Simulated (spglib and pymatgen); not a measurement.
**YSiNi: one structure**

Space group Pnma (No. 62); a = 6.864 Å, b = 4.143 Å, c = 7.159 Å, α = 90.00°, β = 90.00°, γ = 90.00°

```csv
atom,site,symmetry,x,y,z
Y,4c,.m.,0.4914,0.2500,0.2023
Si,4c,.m.,0.1923,0.7500,0.0882
Ni,4c,.m.,0.1840,0.2500,0.9200
```

**Question.** Compute the powder pattern for Fe Kα radiation (λ = 1.93735 Å).

**Answer.** Simulated powder pattern, Fe Kα, λ = 1.93735 Å (kinematic, ideal powder, no thermal factors, no anomalous dispersion; the 30 strongest lines at most, above 1 %, up to 2θ = 90°):

```
2θ (°)  d (Å)  I/Imax (%)    hkl
------  -----  ----------  -----
31.35   3.586          15  (011)
31.40   3.580         3.3  (002)
32.79   3.432         2.4  (200)
35.49   3.178          14  (111)
35.54   3.174         4.0  (102)
36.48   3.095         3.4  (201)
43.00   2.643         1.6  (210)
45.22   2.520          51  (112)
45.99   2.479         100  (211)
46.03   2.477          41  (202)
50.90   2.254          14  (103)
52.78   2.180          25  (301)
54.20   2.126         2.9  (212)
55.76   2.071          35  (020)
55.86   2.068          45  (013)
67.31   1.748         1.3  (312)
67.89   1.735         1.3  (122)
68.01   1.732         1.6  (104)
68.73   1.716         4.2  (400)
71.82   1.652         4.6  (303)
74.63   1.598         5.0  (114)
75.11   1.589          20  (222)
75.23   1.587         3.5  (204)
75.32   1.585         2.6  (410)
77.48   1.548          12  (411)
77.51   1.547         4.5  (402)
78.85   1.525         8.0  (123)
80.35   1.502          15  (321)
87.43   1.402         9.0  (105)
88.09   1.393         1.3  (403)
```

Structure: Materials Project mp-20557, relaxed with DFT. By spglib and pymatgen, symprec 0.01 Å.
